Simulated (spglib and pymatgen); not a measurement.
A powder of TmAlCu is hexagonal.

Simulated powder pattern, Ag Kα, λ = 0.560885 Å (kinematic, ideal powder, no thermal factors, no anomalous dispersion; the 18 strongest lines at most, above 1 %, up to 2θ = 30°):

```json
[
 {"2θ (°)": "8.11", "I/Imax (%)": "28"},
 {"2θ (°)": "9.32", "I/Imax (%)": "36"},
 {"2θ (°)": "10.77", "I/Imax (%)": "32"},
 {"2θ (°)": "12.37", "I/Imax (%)": "100"},
 {"2θ (°)": "13.49", "I/Imax (%)": "96"},
 {"2θ (°)": "14.26", "I/Imax (%)": "31"},
 {"2θ (°)": "16.18", "I/Imax (%)": "19"},
 {"2θ (°)": "16.26", "I/Imax (%)": "25"},
 {"2θ (°)": "16.43", "I/Imax (%)": "20"},
 {"2θ (°)": "19.48", "I/Imax (%)": "29"},
 {"2θ (°)": "19.54", "I/Imax (%)": "14"},
 {"2θ (°)": "21.13", "I/Imax (%)": "42"},
 {"2θ (°)": "21.69", "I/Imax (%)": "19"},
 {"2θ (°)": "23.02", "I/Imax (%)": "13"},
 {"2θ (°)": "24.99", "I/Imax (%)": "22"},
 {"2θ (°)": "25.47", "I/Imax (%)": "26"},
 {"2θ (°)": "26.82", "I/Imax (%)": "13"},
 {"2θ (°)": "28.36", "I/Imax (%)": "14"}
]
```

Problem. Index the lines and give the lattice centring and cell parameters.

Solution. Centring P, a = b = 6.9026 Å, c = 3.9664 Å, α = β = 90.00°, γ = 120.00°. Lines: 8.11° (0001), 9.32° (1 1 -2 0), 10.77° (2 0 -2 0), 12.37° (1 1 -2 1), 13.49° (2 0 -2 1), 14.26° (2 1 -3 0), 16.18° (3 0 -3 0), 16.26° (0002), 16.43° (2 1 -3 1), 19.48° (3 1 -4 0), 19.54° (2 0 -2 2), 21.13° (3 1 -4 1), 21.69° (2 1 -3 2), 23.02° (3 0 -3 2), 24.99° (3 2 -5 1), 25.47° (3 1 -4 2), 26.82° (2 0 -2 3), 28.36° (5 0 -5 1). The structure behind the pattern has space group P-62m (No. 189); the lines alone need not fix it.

Coordinates from mp-865402 of the Materials Project (computed, not measured). Analysis: spglib and pymatgen, 0.01 Å.
